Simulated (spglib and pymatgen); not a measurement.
Space group Cmcm (No. 63); a = 3.7663 Å, b = 10.9847 Å, c = 7.0216 Å, α = β = γ = 90.00°

```tsv
atom	site	symmetry	x	y	z
Dy	4c	m2m	0.0000	0.5441	0.2500
P	4c	m2m	0.0000	0.2685	0.2500
Ru	8f	m..	0.0000	0.1654	0.5534
C	4a	2/m..	0.0000	0.0000	0.0000
```

Problem. Compute the powder pattern for Cu Kα radiation (λ = 1.54184 Å).

Solution. Simulated powder pattern, Cu Kα, λ = 1.54184 Å (kinematic, ideal powder, no thermal factors, no anomalous dispersion; the 30 strongest lines at most, above 1 %, up to 2θ = 90°):

```
2θ (°)  d (Å)  I/Imax (%)          hkl
------  -----  ----------  -----------
28.09   3.177          15        (111)
30.21   2.958          38        (022)
34.15   2.625          78        (130)
35.09   2.558          39        (041)
35.91   2.501         100        (112)
36.54   2.459          34        (131)
41.76   2.163          16        (042)
41.96   2.153          27        (023)
46.42   1.956          13        (113)
48.33   1.883          28        (200)
51.59   1.772         6.0        (061)
52.10   1.755         8.2        (004)
52.37   1.747          11        (133)
55.01   1.669         7.5        (152)
56.71   1.623         8.7        (062)
58.06   1.589          12        (222)
58.63   1.575         6.3        (114)
61.11   1.516          15        (241)
63.07   1.474          25        (153)
65.75   1.420         8.0        (242)
65.83   1.419          14        (171)
65.89   1.418          14        (223)
72.32   1.306         7.1        (115)
73.79   1.284         5.8        (204)
76.13   1.250          11  (045)+(224)
77.66   1.230         6.7        (262)
80.96   1.188         6.4        (330)
81.22   1.184         6.9        (083)
81.98   1.175         8.9        (312)
88.75   1.102         7.9        (192)
```

Coordinates from mp-1205848 of the Materials Project (computed, not measured). Worked out with spglib and pymatgen to 0.01 Å.
